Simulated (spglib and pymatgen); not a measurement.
This cell was written in a non-standard basis with a shifted origin.

```
KNd(WO4)2
1.0
    5.11590     5.40225     0.00000
    9.53986     5.40225    -6.07443
  -10.23179     0.00000     0.00000
K Nd O W
2 2 16 4
Direct
  0.32314   0.68412   0.54832
  0.27074   0.73652   0.92612
  0.40474   0.21032   0.54112
  0.18914   0.21032   0.93332
  0.28224   0.47342   0.89212
  0.78544   0.47342   0.14372
  0.91354   0.56512   0.01872
  0.45484   0.55242   0.25292
  0.62314   0.85552   0.92712
  0.47574   0.27652   0.27922
  0.60814   0.14412   0.94022
  0.90274   0.10452   0.81232
  0.11814   0.14412   0.19522
  0.98574   0.27652   0.53422
  0.68034   0.85552   0.45572
  0.31164   0.94722   0.58232
  0.80844   0.94722   0.33072
  0.13904   0.86822   0.22152
  0.97074   0.56512   0.54732
  0.69114   0.31612   0.66212
  0.96834   0.71032   0.07292
  0.74134   0.26592   0.03552
  0.62554   0.71032   0.40152
  0.85254   0.15472   0.43892
```

Q: Determine the space group and list the independent atoms.

A: Monoclinic, point group 2/m, Pearson symbol mS48; the primitive cell holds 24 atoms. Sites, in one of the equivalent choices of origin:

Space group C2/m (No. 12); a = 10.232 Å, b = 10.805 Å, c = 7.515 Å, α = γ = 90.00°, β = 126.07°

```csv
atom,site,symmetry,x,y,z
K,4i,m,0.3111,0.0000,0.4738
Nd,4g,2,0.0000,0.3039,0.0000
W,4h,2,0.5000,0.3357,0.5000
W,4i,m,0.2983,0.5000,0.0556
O,8j,1,0.0458,0.2643,0.3548
O,4i,m,0.4249,0.0000,0.1058
O,8j,1,0.2807,0.3742,0.2631
O,4i,m,0.0157,0.0000,0.3421
O,8j,1,0.1695,0.1275,0.0662
```

The structure is the DFT-relaxed one (GGA, GGA+U or r2SCAN) of Materials Project entry mp-559456. Worked out with spglib and pymatgen to 0.01 Å.
